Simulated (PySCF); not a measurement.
Gas-phase reaction: CH₃Si(OH)₃ + 4 C₃H₈O (1-propanol) ⇌ H₃SiOCH₃ + 5 C₂H₅OH + CH₂CO (ketene)

Computed with PySCF and rigid-rotor harmonic-oscillator thermochemistry at 1 bar. † marks an energy on the PBE0/def2-TZVP geometry and frequencies. MP2 freezes the core. All species are closed-shell singlets. CH₃Si(OH)₃: computed as isolated molecules; such fragments, hydroxides, amides, oligomers or adducts are transient or little studied in the gas. MP2 isn't extrapolated to the basis-set limit.

ωB97X-V/def2-TZVP† gives ΔH°(298 K) = 584 kJ.

**Question.** What do MP2/def2-TZVPP†, PBE0/def2-QZVP†, HF/def2-TZVP† give?

**Answer.** MP2/def2-TZVPP†: 622 kJ; PBE0/def2-QZVP†: 580 kJ; HF/def2-TZVP†: 524 kJ. For scale, ΔH°(298 K) is 584 kJ at this level, 589 kJ at ωB97M-V/def2-TZVP†, and runs from 401 to 636 kJ over the 19 levels computed.
